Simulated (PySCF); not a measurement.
Gas-phase reaction: 2 InCl + F2 → 2 InF + 2 Cl

Computed with PySCF (xtb for GFN2) and rigid-rotor harmonic-oscillator thermochemistry at 1 bar. † marks an energy on the PBE0/def2-TZVP geometry and frequencies; other levels use their own. MP2 freezes the core. Open shells (unrestricted): Cl (multiplicity 2); the rest are closed-shell singlets. GFN2 has no spin-polarisation term. Spin-orbit splitting is ignored; it lowers the true energy and changes the entropy of Cl. In: scalar-relativistic def2 core potential, no spin-orbit coupling. MP2 isn't extrapolated to the basis-set limit.

MP2/def2-TZVPP† gives ΔH°(298 K) = -39 kJ.

### Question
What do GFN2-xTB, ωB97X-V/def2-TZVP†, ωB97M-V/def2-TZVP† give?

### Answer
GFN2-xTB: -70 kJ; ωB97X-V/def2-TZVP†: -27 kJ; ωB97M-V/def2-TZVP†: -20 kJ. For scale, ΔH°(298 K) is -39 kJ at this level, -20 kJ at ωB97M-V/def2-TZVP†, and runs from -194 to 69 kJ over the 18 levels computed.
